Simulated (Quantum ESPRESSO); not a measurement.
**How field gradients follow strain in K2LiScF6 (Fm-3m)**

```
K2LiScF6
1.0
    0.00000     4.14481     4.14481
    4.14481     0.00000     4.14481
    4.14481     4.14481     0.00000
K Li Sc F
2 1 1 6
Direct
  0.25000   0.25000   0.25000
  0.75000   0.75000   0.75000
  0.50000   0.50000   0.50000
  0.00000   0.00000   0.00000
  0.24559   0.24559   0.75441
  0.75441   0.75441   0.24559
  0.75441   0.24559   0.24559
  0.24559   0.75441   0.75441
  0.24559   0.75441   0.24559
  0.75441   0.24559   0.75441
```
Geometry: a computed entry of the Materials Project; it was not checked against measured cells. It is K2LiScF6 in Fm-3m; whether this form has been observed was not checked. Stability against distortions was not tested. The run has no spin polarisation.

Isotropic strain: all lattice vectors are scaled together, so the volume changes by about three times as much; fractional positions kept.

Method: field gradients by the PAW reconstruction of the field gradient on a scalar-relativistic PBE ground state (a modified build of Quantum ESPRESSO, JTH datasets), 22.5 Ha, k-mesh 5×5×5 through Γ. Values are those of the named site's first atom. Cores are frozen. Against all-electron runs on small test molecules, this scheme's |Vzz| missed by +10 % on K, +6 % on Li, −11 % on Sc, −6 to +4 % (−29 % in KF) on F.

Unchanged cell: Vzz F (a.u.) = 0.301.

Problem. How do these values move along the path (lattice scale factor: 0.98, 1.02)?

Solution. 
| lattice scale factor | Vzz F (a.u.) |
|---|---|
| 0.98 | 0.245 |
| 1 | 0.301 |
| 1.02 | 0.355 |
